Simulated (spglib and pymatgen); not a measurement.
```cif
data_H6La2
_chemical_formula_sum 'La2 H6'
_space_group_name_H-M_alt 'I4/mmm'
_space_group_IT_number 139
_space_group_name_Hall '-I 4 2'
_cell_length_a 3.75414
_cell_length_b 3.75414
_cell_length_c 6.11172
_cell_angle_alpha 90.000
_cell_angle_beta 90.000
_cell_angle_gamma 90.000
loop_
_atom_site_label
_atom_site_type_symbol
_atom_site_symmetry_multiplicity
_atom_site_Wyckoff_symbol
_atom_site_fract_x
_atom_site_fract_y
_atom_site_fract_z
_atom_site_occupancy
La1 La 2 a 0.00000 0.00000 0.00000 1
H1 H 4 d 0.00000 0.50000 0.25000 1
H2 H 2 b 0.00000 0.00000 0.50000 1
```

Do the factor-group analysis of the Γ-point phonons.

Point group 4/mmm, 4 atoms in the primitive cell, 12 modes. Γ = B1g + Eg + 3A2u + 3Eu. Acoustic: A2u + Eu. IR active: 2A2u + 2Eu. Raman active: B1g + Eg. Silent: none. (Labels as in phonopy's character tables, standard setting.)

Structure: Materials Project mp-973064, relaxed with DFT. Analysis: spglib and pymatgen, 0.01 Å.
